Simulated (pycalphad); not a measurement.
Computed with pycalphad from the COST 507 light-alloy database (1999), at 1 atm. The database dates from 1999; later assessments differ in places, in temperatures and in the compounds included. The system is extrapolated from its subsystems; higher-order compounds may be missing. Diffusion is slow at the low end, where real alloys seldom reach equilibrium.

Molar enthalpy of Mg-6.39Al-0.39Zn-6.05Cu (at.%) in equilibrium (SER reference):

| T (K) | H (kJ/mol) | phases |
|---|---|---|
| 1050 | 28.25 | LIQUID |
| 1000 | 26.56 | LIQUID |
| 950 | 24.87 | LIQUID |
| 900 | 23.18 | LIQUID |
| 875 | 22.36 | LIQUID |
| 850 | 21.55 | LIQUID |
| 800 | 17.05 | LIQUID + HCP_A3 |
| 775 | 10.58 | HCP_A3 + LAVES_C15 |
| 750 | 9.81 | HCP_A3 + LAVES_C15 |
| 700 | 8.04 | HCP_A3 + LAVES_C36 + LAVES_C15 |
| 650 | 6.33 | HCP_A3 + LAVES_C36 |
| 600 | 4.87 | HCP_A3 + LAVES_C36 |
| 550 | 3.44 | HCP_A3 + LAVES_C36 |
| 500 | 2.04 | HCP_A3 + LAVES_C36 |
| 450 | 0.67 | HCP_A3 + LAVES_C36 |
| 400 | -0.66 | HCP_A3 + LAVES_C36 |
| 350 | -1.96 | HCP_A3 + LAVES_C36 |

Cooling from 850 K to 775 K, across the freezing range, releases 11.0 kJ/mol, or 406 J/g. The slope is 32 J/(mol K) in the liquid and 31 J/(mol K) just below the solidus, where it includes any heat of precipitation. Liquidus 841 K, solidus 776 K. Changes were sought between steps of 25 K, so a narrower field can be missed.

Database names, with the compositions (at.%) that they take in these runs: LAVES_C15: Cu 37 Mg 33 Al 28 Zn 1; LAVES_C36: Cu 32-34 Mg 33 Al 32 Zn 1. HCP_A3 is hcp.
